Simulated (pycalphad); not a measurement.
All values are pycalphad results on the COST 507 light-alloy database (1999) (1 atm), not direct measurements. The database dates from 1999; later assessments differ in places, in temperatures and in the compounds included. Phase fractions are per mole of atoms.

**Question.** Give the equilibrium state of Mg-3.44Cu-0.13Zn (at.%) at 475 K.

**Answer.** 
```
T = 475.00 K, P = 101325 Pa, N = 1 mol of atoms
G = -17657 J/mol, H = 3595 J/mol, S = 44.74 J/(mol K)  (SER reference)
chemical potentials (J/mol): Mg -16658, Cu -44581, Zn -46166
phase             fraction      x(Mg)      x(Cu)      x(Zn)
HCP_A3              0.8968     0.9988   3.67e-06     0.0012
CUMG2               0.1025     0.6667     0.3333       none
LAVES_C15           0.0007     0.3337     0.3174     0.3489
```

**Question.** Give the equilibrium state of Mg-3.44Cu-0.13Zn (at.%) at 825 K.

**Answer.** HCP_A3, fraction 0.667, with 0.04 Cu, 0.02 Zn at.%; LIQUID, fraction 0.333, with 10.3 Cu, 0.35 Zn at.%.

Database names, with the compositions (at.%) that they take in these runs: CUMG2: Mg 67 Cu 33; LAVES_C15: Zn 35 Mg 33 Cu 30-32. HCP_A3 is hcp. An entry "none" or "no" means that the model of the phase leaves that element out.
